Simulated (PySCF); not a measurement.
Gas-phase reaction: 4 In(CH3)3 → 4 InH3 + 3 C4H8 (cyclic)

Method: PySCF energies plus ideal-gas RRHO corrections (1 bar). † marks an energy on the PBE0/def2-TZVP geometry and frequencies; other levels use their own. MP2 freezes the core. All species are closed-shell singlets. In: scalar-relativistic def2 core potential, no spin-orbit coupling. Methyl groups turn as free rotors in In(CH3)3. InH3: computed as isolated molecules; such fragments, hydroxides, amides, oligomers or adducts are transient or little studied in the gas. MP2 isn't extrapolated to the basis-set limit; its ΔH°(298 K) is 470.1 kJ in def2-SVP and 651.5 kJ in def2-TZVPP. The harmonic model lacks anharmonicity and excited electronic states, which grow with temperature; levels with a mode under 35 cm⁻¹ are left out. Soft modes under 120 cm⁻¹ make the harmonic entropy rough for In(CH3)3.

ΔH° and ΔS° at 298 K: M06-2X/def2-TZVP† 603 kJ, 221 J/K; MP2/def2-SVP† 470 kJ, 221 J/K; PBE/def2-SVP 437 kJ, 218 J/K.

### Question
With the heat capacities included, give log10 K (1 bar) at 500, 600, 1600, 1800, 2000 K from M06-2X/def2-TZVP†, MP2/def2-SVP†, PBE/def2-SVP.

### Answer
```json
[
 {"T (K)": "500", "M06-2X/def2-TZVP†": "-51.8", "MP2/def2-SVP†": "-37.8", "PBE/def2-SVP": "-34.5"},
 {"T (K)": "600", "M06-2X/def2-TZVP†": "-41.4", "MP2/def2-SVP†": "-29.8", "PBE/def2-SVP": "-27.1"},
 {"T (K)": "1600", "M06-2X/def2-TZVP†": "-8.9", "MP2/def2-SVP†": "-4.5", "PBE/def2-SVP": "-3.6"},
 {"T (K)": "1800", "M06-2X/def2-TZVP†": "-6.7", "MP2/def2-SVP†": "-2.8", "PBE/def2-SVP": "-1.9"},
 {"T (K)": "2000", "M06-2X/def2-TZVP†": "-4.9", "MP2/def2-SVP†": "-1.4", "PBE/def2-SVP": "-0.6"}
]
```
